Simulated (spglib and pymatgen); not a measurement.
```cif
data_B18Co36Gd3
_chemical_formula_sum 'Gd3 Co36 B18'
_space_group_name_H-M_alt 'R-3m :H'
_space_group_IT_number 166
_space_group_name_Hall '-R 3 2"'
_cell_length_a 9.35283
_cell_length_b 9.35283
_cell_length_c 7.35267
_cell_angle_alpha 90.000
_cell_angle_beta 90.000
_cell_angle_gamma 120.000
loop_
_atom_site_label
_atom_site_type_symbol
_atom_site_symmetry_multiplicity
_atom_site_Wyckoff_symbol
_atom_site_fract_x
_atom_site_fract_y
_atom_site_fract_z
_atom_site_occupancy
Gd1 Gd 3 a 0.00000 0.00000 0.00000 1
Co1 Co 18 g 0.36699 0.36699 0.50000 1
Co2 Co 18 h 0.09071 0.18143 0.36713 1
B1 B 18 h 0.18453 0.36907 0.04607 1
```

Question: Do the factor-group analysis of the Γ-point phonons.

Answer: Point group -3m, 19 atoms in the primitive cell, 57 modes. Γ = 5A1g + 4A2g + 9Eg + 3A1u + 7A2u + 10Eu. Acoustic: A2u + Eu. IR active: 6A2u + 9Eu. Raman active: 5A1g + 9Eg. Silent: 4A2g + 3A1u. (Labels as in phonopy's character tables, standard setting.)

Question: Can this crystal be polar, piezoelectric or chiral, and how many independent tensor components has it?

Answer: 
```
Property                                                                                               Value
------------------------  ----------------------------------------------------------------------------------
Point group                                                                                              -3m
Centre of inversion                                                                                      yes
Chiral (Sohncke) group                                                                                    no
Spontaneous polarisation                                                                           forbidden
Dielectric tensor                                                      2 independent; non-zero ε11, ε22, ε33
Piezoelectric tensor                                                                                all zero
Elastic tensor            6 independent; non-zero C11, C12, C13, C14, C22, C23, C24, C33, C44, C55, C56, C66
```

(Cartesian frame: a along x, b in the xy plane; Voigt indices.)

Coordinates from mp-645286 of the Materials Project (computed, not measured). By spglib and pymatgen, symprec 0.01 Å.
